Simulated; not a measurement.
Dissociation curve of NaH, singlet.

Methods: RCCSD(T) = CCSD(T) on RHF/aug-cc-pVDZ, frozen core run with an electronic-structure code; UCCSD(T) = CCSD(T) on UHF/aug-cc-pVDZ, frozen core; RKS-PBE = restricted PBE/aug-cc-pVDZ run with an electronic-structure code; RKS-BLYP = restricted BLYP/aug-cc-pVDZ; UKS-PBE = unnamed code with unrestricted PBE/aug-cc-pVDZ; UKS-BLYP = unrestricted BLYP/aug-cc-pVDZ; FCI = unnamed code with full CI/aug-cc-pVDZ, frozen core.

Cost and accuracy over the 23 points of the scan, with FCI as yardstick. Costs are rough ratios of core time on shared cores, each with its mean field (Kohn-Sham runs search longer for lower solutions than correlated ones do); the miss is the largest error against full CI of the curve after the mean shift, in kJ/mol.

```csv
level,relative cost,largest error
RCCSD(T),1,0.0
UCCSD(T),2,0.2
RKS-PBE,2,56.1
RKS-BLYP,2,49.8
UKS-PBE,6,13.8
UKS-BLYP,7,16.6
```

Costs within a factor of two of each other count as equal.

With two correlated electrons CCSD is exact in the basis where it finds the lowest root (RCCSD(T), UCCSD(T)). The unrestricted determinant behind UCCSD(T) is spin-contaminated at 2.36 to 7.65 Å (<S²> up to 1.0, against 0.00 for a pure singlet). The restricted form behind RKS-PBE, RKS-BLYP keeps the bonding electrons paired and can't separate into open-shell fragments. The unrestricted determinant behind UKS-PBE is spin-contaminated at 3.10 to 7.65 Å (<S²> up to 1.0, against 0.00 for a pure singlet). The unrestricted determinant behind UKS-BLYP is spin-contaminated at 3.10 to 7.65 Å (<S²> up to 0.9, against 0.00 for a pure singlet).
